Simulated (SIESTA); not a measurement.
SIESTA 5.4.2, DFT, PBE, numerical atomic orbitals DZP, PseudoDojo PBE standard norm-conserving (rewritten from UPF to PSML): Rb2Ni3S4 (from the phase in space group 69, mp-1079718) (S4Ni3Rb2), 9 atoms, spin-polarised from a ferromagnetic start (2 μB on Ni), ending non-magnetic. Basis and mesh were picked for this test and aren't claimed converged.

```yaml
cell: 8.49, 7.48, 5.77 Å; 78.5, 59.7, 41.8°
task: scf
k mesh: 4×4×4
PAO.BasisSize: DZP
PAO.EnergyShift: 0.01 Ry
MeshCutoff: 300 Ry
ElectronicTemperature: 300 K
MaxSCFIterations: 200
SCF.DM.Tolerance: 0.0001
spin: polarized
Diag.ParallelOverK: true
SolutionMethod: diagon (default)
Diag.Algorithm: Divide-and-Conquer (default)
SCF.H.Tolerance: 0.001 eV (default)
k-points (for each spin): 44
basis_orbitals: 127
electrons: 96
real_space_mesh: 72×72×72
```

Settings of this run: SCF.Mixer.Method = Pulay, SCF.Mixer.Weight = 0.25, SCF.Mixer.History = 3, SCF.Mix.First = true, SCF.Mix = Hamiltonian, SCF.Mixer.Variant = stable; 2 ranks.

```tsv
iteration	FreeEng (eV)	dDmax	dHmax (eV)
1	-16303.618115	0.797082	33.837262
2	-16328.290046	0.583072	27.038614
3	-16361.410123	0.162937	6.405601
4	-16362.445723	0.075934	4.610875
5	-16362.977532	0.047451	2.697208
6	-16363.073917	0.014856	1.112231
7	-16363.118154	0.007674	0.828836
8	-16363.172227	0.013018	0.412387
9	-16363.203483	0.015690	0.194291
10	-16363.208852	0.004823	0.100181
11	-16363.211867	0.004019	0.116496
12	-16363.214583	0.006153	0.043396
13	-16363.214875	0.001470	0.054892
14	-16363.214901	0.000397	0.041446
15	-16363.215021	0.000775	0.027088
16	-16363.215050	0.000258	0.019229
17	-16363.215107	0.000493	0.016697
18	-16363.215127	0.000278	0.016816
19	-16363.215153	0.000326	0.013736
20	-16363.215159	0.000136	0.011714
21	-16363.215171	0.000193	0.007950
22	-16363.215179	0.000146	0.008224
23	-16363.215186	0.000145	0.006495
24	-16363.215190	0.000126	0.006420
25	-16363.215192	0.000064	0.004371
26	-16363.215195	0.000088	0.004140
27	-16363.215196	0.000059	0.003745
28	-16363.215198	0.000096	0.003354
29	-16363.215199	0.000034	0.002874
30	-16363.215200	0.000059	0.002576
31	-16363.215200	0.000023	0.002066
32	-16363.215201	0.000042	0.001573
33	-16363.215201	0.000024	0.001597
34	-16363.215201	0.000034	0.001311
35	-16363.215201	0.000016	0.001324
36	-16363.215201	0.000019	0.000870
```

It converged after 36 SCF iterations.

Task: Which change of one setting makes this cycle converge in far fewer steps?

Result: This is not unique; one that fits is SCF.Mixer.History = 6 (17 SCF iterations), all else kept. The other changes of this size gave: SCF.Mixer.History = 2 (45). The first change moves the result by: energy under 0.001 meV/atom, forces (largest component) 0.027 meV/Å, pressure equal as printed, site moments under 0.001 μB. Counts are of single runs.
